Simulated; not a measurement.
A self-consistent single point of a (111) slab of Tc (parent structure as set up here; 7 atoms in the cell) with the unnamed code.

Method of the run: PBE (plane waves, PAW; the unnamed code).

```yaml
crystal:
  lattice:
    - [3.56374, 0.00000, 0.00000]
    - [1.78187, 3.08629, 0.00000]
    - [0.00000, 0.00000, 24.72930]
  atoms:
    - { symbol: Tc, position: [0.83333, 0.83333, 0.32350] }
    - { symbol: Tc, position: [0.50000, 0.50000, 0.38233] }
    - { symbol: Tc, position: [0.16667, 0.16667, 0.44116] }
    - { symbol: Tc, position: [0.83333, 0.83333, 0.50000] }
    - { symbol: Tc, position: [0.50000, 0.50000, 0.55883] }
    - { symbol: Tc, position: [0.16667, 0.16667, 0.61766] }
    - { symbol: Tc, position: [0.83333, 0.83333, 0.67650] }
```

Reference input (self-consistent single point, DFT, PBE, plane waves, default PAW files): basis.ecutwfc = 36.7 Ry; kpoints.mp_grid.grid = 9 9 1; hamiltonian.xc = pbe; hamiltonian.pseudopotentials = {kind: paw} (the program's default PAW files); scf.occupations.method = methfessel_paxton; scf.occupations.width = 0.0073 Ry. This run's input differs from it in these lines:

Input for the unnamed code:
```diff
@@ -16,3 +16,3 @@
 kpoints:
-  mp_grid: { grid: [9, 9, 1] }
+  mp_grid: { grid: [10, 10, 1] }
 hamiltonian:
```

Output, abridged:

```
SCF iter   1: F=—  HF=-37781.041417 eV  |F-HF|=—  |Δ(HF+E_count)|=         —  Δρ=6.81e-2  dr2=1.32e2  ethr=3.10e-3  ⟨swp⟩=7.8  Hψ=3650  notcnv=0
all-band conjugate gradients solve this SCF's bands
preconditioner: auto → LDOS
SCF iter   2: F=—  HF=-37781.713045 eV  |F-HF|=—  |Δ(HF+E_count)|=   6.72e-1  S|Δr|=    0.00e0  Δρ=9.37e-2  dr2=1.52e2  ethr=3.10e-3  ⟨swp⟩=4.6  Hψ=2200  notcnv=0  defer=46
   [... lines left out ...]
SCF iter   9: F=—  HF=-37776.106242 eV  |F-HF|=—  |Δ(HF+E_count)|=   6.33e-4  S|Δr|=    0.00e0  Δρ=3.20e-5  dr2=9.08e-6  ethr=3.36e-8  ⟨swp⟩=2.3  Hψ=1201  notcnv=0  defer=33
SCF iter  10: F=—  HF=-37776.106242 eV  |F-HF|=—  |Δ(HF+E_count)|=   1.74e-7  S|Δr|=    0.00e0  Δρ=6.00e-6  dr2=4.81e-7  ethr=8.65e-9  ⟨swp⟩=2.0  Hψ=988  notcnv=0  defer=33
SCF iter  11: F=-37776.106242 eV  HF=-37776.106242 eV  |F-HF|=1.42e-8  |Δ(HF+E_count)|=   7.35e-8  S|Δr|=    0.00e0  Δρ=1.97e-6  dr2=2.48e-8  ethr=9.52e-11  ⟨swp⟩=13.9  Hψ=4187  notcnv=0
SCF 1 converged in 11 iterations: F = -37776.106242 eV  dr2 = 2.48e-8
Stability not checked (fill_not_monotonic)
Free energy (F): -37776.106242 eV
Internal energy: -37776.110485 eV  (E = F + TS)
E sigma→0 (E₀):  -37776.107303 eV
Entropy (-TS):   0.004243 eV (0.606 meV/atom)
Fermi energy:    5.807036 eV
--- Forces (eV/Å), atoms counted from 1 ---
  atom   1  Tc    -0.00000000    -0.00000000     1.83371341
  atom   2  Tc     0.00000000     0.00000000    -2.62116448
  atom   3  Tc     0.00000000     0.00000000     0.55501303
  atom   4  Tc    -0.00000000     0.00000000     0.00000000
   [... lines left out ...]
  atom   7  Tc     0.00000000     0.00000000    -1.83371341
--- Stress (GPa, compression-positive) ---
       -3.969551      -0.000000       0.000000
       -0.000000      -3.969551       0.000000
        0.000000       0.000000      -1.394862
  P = ⅓ Tr σ = -3.1113 GPa (-31.113 kbar)
  The stress holds the Pulay correction. Without it, at fixed plane waves, as pw.x and ABINIT print it: P = -3.1138 GPa
```

The run converged in 11 iterations. Against the reference run the free energy hardly moves (within 1 meV/atom) and the largest force goes from 2.635 to 2.621 eV/Å.

The starting cell was generated: these elements placed on a structure prototype, without a prior relaxation; it need not be a known phase or ordering of this composition. The slab is cut from that crystal, and its faces are unrelaxed. Spin polarisation is off. Forces in this geometry exceed 1 eV/Å. The cutoff lies below the one recommended for these files.
